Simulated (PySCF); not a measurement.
Gas-phase reaction: GeS + 2 SF = GeF₂ + 3 S

Computed with PySCF (xtb for GFN2) and rigid-rotor harmonic-oscillator thermochemistry at 1 bar. † marks an energy on the PBE0/def2-TZVP geometry and frequencies; other levels use their own. MP2 freezes the core. Open shells (unrestricted): SF (multiplicity 2), S (multiplicity 3); the rest are closed-shell singlets. GFN2 has no spin-polarisation term. Spin-orbit splitting is ignored; it lowers the true energy and changes the entropy of SF, S. B3LYP is the form with VWN-RPA correlation. Ge: all electrons, no relativistic terms. MP2 isn't extrapolated to the basis-set limit.

| level | ΔH°(298 K), kJ |
|---|---|
| B3LYP/def2-TZVP† | 187 |
| GFN2-xTB | … |
| MP2/def2-SVP† | 68 |
| PBE0/def2-SVP† | … |
| PBE0/def2-TZVP | 199 |
| r2SCAN/def2-TZVP† | … |

**Question.** Complete the blanks.

**Answer.** 
- GFN2-xTB, ΔH°(298 K), kJ: 232
- PBE0/def2-SVP†, ΔH°(298 K), kJ: 163
- r2SCAN/def2-TZVP†, ΔH°(298 K), kJ: 202
